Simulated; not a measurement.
Output of an unnamed-code run (abridged):

```
WARN the atoms were moved onto the symmetric positions of the space group found under crystal.symmetry.tolerance 1.0e-5 (fractional …
WARN dft: RAYON_NUM_THREADS=1 ignored (pool sized by the plan → 1); use --threads N
Pseudopotentials: kind: paw
Pseudopotential: Sc, paw, valence charge 11
Pseudopotential: Ag, paw, valence charge 19
Pseudopotential: Se, paw, valence charge 16
Crystal: 4 atoms, lattice volume = 88.640 Å³
Basis set: ecut = 420 eV, 1763 PW (Γ), exchange–correlation on 54×54×90 points (8 copies of the dense FFT grid, shifted against one another)
Bands: 38, of which v1, the nominal top of the filled ones, is band 31 counted from 1 (30 counted from 0)
Symmetry: 6 space group operations
Space group: P3m1 (ITA 156), of the structure as read, at distance tolerance 4.5e-5 Å
k-points: 28 of 196 (time reversal used)
PAW frozen core: Sc, regenerated for the run's functional, and the local potential with it
PAW frozen core: Ag, regenerated for the run's functional, and the local potential with it
PAW frozen core: Se, regenerated for the run's functional, and the local potential with it
Initial density: superposition of atomic densities (neutral atoms: chi_scale 0, normalization atom), corrected by the library's trained network
Initial wavefunctions: pseudopotential atomic-orbital guess
Eigensolver: davidson
Functional: x = pbesol(κ = 0.804, μ = 0.12345679012345678), c = pbesol(β = 0.046)
SCF iter   1: F=—  HF=-20486.339758 eV  |F-HF|=—  |Δ(HF+E_count)|=         —  Δρ=4.16e-3  dr2=1.65e-2  ethr=1.77e-3  ⟨swp⟩=4.0  Hψ=3017  notcnv=0  defer=76
all-band conjugate gradients solve this SCF's bands
preconditioner: auto → Resta (q_TF=auto, 2.571 Å⁻¹)
SCF iter   2: F=—  HF=-20486.336032 eV  |F-HF|=—  |Δ(HF+E_count)|=   3.73e-3  Δρ=1.67e-3  dr2=3.35e-3  ethr=2.66e-5  ⟨swp⟩=2.1  Hψ=1710  notcnv=0  defer=139
SCF iter   3: F=—  HF=-20486.335434 eV  |F-HF|=—  |Δ(HF+E_count)|=   5.98e-4  Δρ=7.04e-4  dr2=5.74e-4  ethr=5.41e-6  ⟨swp⟩=2.0  Hψ=1273  notcnv=0  defer=140
SCF iter   4: F=—  HF=-20486.335373 eV  |F-HF|=—  |Δ(HF+E_count)|=   6.15e-5  Δρ=2.24e-4  dr2=5.90e-5  ethr=9.25e-7  ⟨swp⟩=2.0  Hψ=1436  notcnv=0  defer=138
SCF iter   5: F=—  HF=-20486.335402 eV  |F-HF|=—  |Δ(HF+E_count)|=   2.93e-5  Δρ=8.40e-5  dr2=5.45e-6  ethr=9.51e-8  ⟨swp⟩=2.0  Hψ=1429  notcnv=0  defer=45
SCF iter   6: F=—  HF=-20486.335406 eV  |F-HF|=—  |Δ(HF+E_count)|=   4.35e-6  Δρ=2.11e-5  dr2=5.96e-7  ethr=8.78e-9  ⟨swp⟩=2.0  Hψ=1383  notcnv=0  defer=45
SCF iter   7: F=—  HF=-20486.335406 eV  |F-HF|=—  |Δ(HF+E_count)|=   1.84e-7  Δρ=1.01e-5  dr2=1.04e-7  ethr=1.61e-10  ⟨swp⟩=9.1  Hψ=4645  notcnv=0
SCF iter   8: F=-20486.335407 eV  HF=-20486.335407 eV  |F-HF|=2.96e-9  |Δ(HF+E_count)|=   2.45e-8  Δρ=2.67e-6  dr2=6.70e-9  ethr=1.61e-10  ⟨swp⟩=4.0  Hψ=3603  notcnv=0
SCF 1 converged in 8 iterations: F = -20486.335407 eV  dr2 = 6.70e-9
SCF converged after 8 iterations
Free energy (F): -20486.335407 eV
Harris-Foulkes:  -20486.335407 eV  (|F-HF|=2.96e-9)
Internal energy: -20486.335407 eV  (E = F + TS)
E sigma→0 (E₀):  -20486.335407 eV
Fermi energy:    10.223175 eV
--- Per-component energies (eV) ---
  E_band       = -1207.734641
  E_kinetic    = 1025.723069
  E_local      = -8248.234543  (includes V_loc(G=0)·N_el)
  E_nonlocal   = -1018.598505
  E_hartree    = 3842.917225
  E_xc         = -493.479781
  E_vxc        = -558.838881  (∫ρ·V_xc dr)
  E_paw        = -8503.727408  (= ΣΔE_a)
  E_vpaw       = -93.619162  (= ΣTr[D̂ρ^β])
  E_aug_tail   = -0.000894  (compensation charges beyond the density's cutoff)
  E_ewald      = -7093.403235
  E_core_change = 2.468665  (= ΣΔE_core)
  E_smearing   = -0.000000  (= −TS)
  E_closure    = -0.000000  (closes the sum)
  Σ components = -20486.335407   (vs F -20486.335407, Δ=0.00e0)
--- Forces (eV/Å), atoms counted from 1 ---
  atom   1  Sc    -0.00000000    -0.00000000    -0.40938037
  atom   2  Ag     0.00000000    -0.00000000     0.08833991
  atom   3  Se     0.00000000     0.00000000     0.21672032
  atom   4  Se     0.00000000    -0.00000000     0.10432409
  max |Σ_I F_I| component: 3.95e-6 eV/Å
--- Stress (GPa, compression-positive) ---
       -3.833093       0.000000      -0.000000
        0.000000      -3.833093      -0.000000
        0.000000       0.000000      -4.424434
  P = ⅓ Tr σ = -4.0302 GPa (-40.302 kbar)
  The stress holds the Pulay correction. Without it, at fixed plane waves, as pw.x and ABINIT print it: P = -4.0502 GPa
--- Band table (eV; the first three rows and the last of 28) ---
  k-point 0: bands = ["-80.6823", "-44.2572", "-44.1989", "-44.1989", "-39.5124", "-37.0853", "-37.0853", "-37.0830", "-37.0774", "-37.0774", "-36.9363", "-36.9363", "-36.9353", "-36.9272", "-36.9272", "-18.2342", "-18.1893", "-18.1893", "-3.1618", [...]
  k-point 1: bands = ["-80.6823", "-44.2572", "-44.1989", "-44.1989", "-39.5124", "-37.0853", "-37.0853", "-37.0830", "-37.0774", "-37.0774", "-36.9363", "-36.9363", "-36.9353", "-36.9272", "-36.9272", "-18.2344", "-18.1893", "-18.1893", "-3.0683", [...]
  k-point 2: bands = ["-80.6823", "-44.2572", "-44.1989", "-44.1989", "-39.5124", "-37.0853", "-37.0853", "-37.0830", "-37.0774", "-37.0774", "-36.9363", "-36.9363", "-36.9353", "-36.9272", "-36.9272", "-18.2346", "-18.1893", "-18.1893", "-2.9225", [...]
  k-point 27: bands = ["-80.6823", "-44.2570", "-44.2006", "-44.2001", "-39.5089", "-37.0853", "-37.0847", "-37.0828", "-37.0771", "-37.0770", "-36.9364", "-36.9360", "-36.9351", "-36.9269", "-36.9268", "-18.2390", "-18.2226", "-18.2187", "-2.2412", [...]
```

The structure:

```xyz
4
Lattice="3.9251 0.0000 0.0000 -1.9626 3.3992 0.0000 0.0000 0.0000 6.6435" Properties=species:S:1:pos:R:3 pbc="T T T"
Sc     0.0000     0.0000     0.0500
Ag     0.0000     0.0000     3.3217
Se     0.0000     2.2662     1.5421
Se     1.9626     1.1331     5.1014
```

Q: What input produced this log?

A: Other spellings and defaults could give the same log, and not every line can be read from it. The input that was run (DFT, PBEsol, plane waves, default PAW files made with PBE):

Input for the unnamed code:
```yaml
# ScAgSe2
crystal:
  lattice:
    - [3.92510800, 0.00000000, 0.00000000]
    - [-1.96255400, 3.39924300, 0.00000000]
    - [0.00000000, 0.00000000, 6.64346200]
  atoms:
    - { symbol: Sc, position: [0.00000000, 0.00000000, 0.00752600] }
    - { symbol: Ag, position: [0.00000000, 0.00000000, 0.50000000] }
    - { symbol: Se, position: [0.33333300, 0.66666700, 0.23212000] }
    - { symbol: Se, position: [0.66666700, 0.33333300, 0.76788000] }
basis:
  ecutwfc: 420.0
kpoints:
  mp_grid:
    grid: [7, 7, 4]
hamiltonian:
  xc: pbesol
  pseudopotentials:
    kind: paw
scf:
  occupations:
    method: fixed
output:
  forces: true
  eigenvalues: true
  stress: true
```

The starting cell comes from a database of computed structures (which also holds hypothetical and non-ambient phases and stackings), without a prior relaxation at this level. Its lattice was rescaled by up to half a per cent. One atom was moved a little off its site on purpose. With a pressure of about -4 GPa the cell is away from its equilibrium volume at this level. The unnamed code's pressure includes its estimate of the finite-basis (Pulay) stress. Another mesh or the band path of this cell gives a smaller gap, so this value is not converged in the mesh.

The unnamed code is a program for electronic structure.
